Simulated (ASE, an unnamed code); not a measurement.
One thermal frame of Ti (hcp), cell Ti64, begun in the crystal structure, above the range in which this phase is stable [in the CHGNet run: the crystal melted with CHGNet; mean temperature 1412 K (target 1460 K); density 4.23 g/cm³, volume +6 % from the start crystal's; mean pressure 0.4 GPa against a target of 0], 1460 K, computed in the unnamed code (plane waves, PAW) at several levels on the same positions and k-sampling (one point, (1/4, 1/4, 1/4)); no spin polarisation or spin-orbit coupling.

The frame comes from MD with CHGNet (ASE). The base level is PBE (cutoff 420 eV), whose static pressure on this k-sampling is -1.0 GPa. On the run's last frame a denser k-mesh moved the forces by 0.030 eV/Å rms, the static pressure by 0.01 GPa and the free energy by 1 meV/atom, which is about how far such values are converged. CHGNet's forces on these frames are only 0.63 times the DFT ones, so the atoms are displaced more than DFT's own dynamics would at this temperature. That check is the base level's. Differences between levels on one k-sampling err less than the absolute values. Cutoffs of the other levels: 500 eV for r2SCAN, the files' default (420 eV for most) otherwise. Volume per atom 18.78 Å³.

```tsv
level	static pressure less the base's (GPa)	rms force change from the base (eV/Å)	cost
PBE	0	0	(base)
r2SCAN	?	0.06	very roughly 2.7 core-minutes
PBEsol	?	?	about 50 core-seconds (a rough figure)
LDA	?	?	around 40 core-seconds (rough)
```

Question: Complete the blanks.

Answer: 
- r2SCAN, static pressure less the base's (GPa): -1.3
- PBEsol, static pressure less the base's (GPa): -3.9
- PBEsol, rms force change from the base (eV/Å): 0.06
- LDA, static pressure less the base's (GPa): -7.6
- LDA, rms force change from the base (eV/Å): 0.16

The unnamed code is an electronic-structure program.
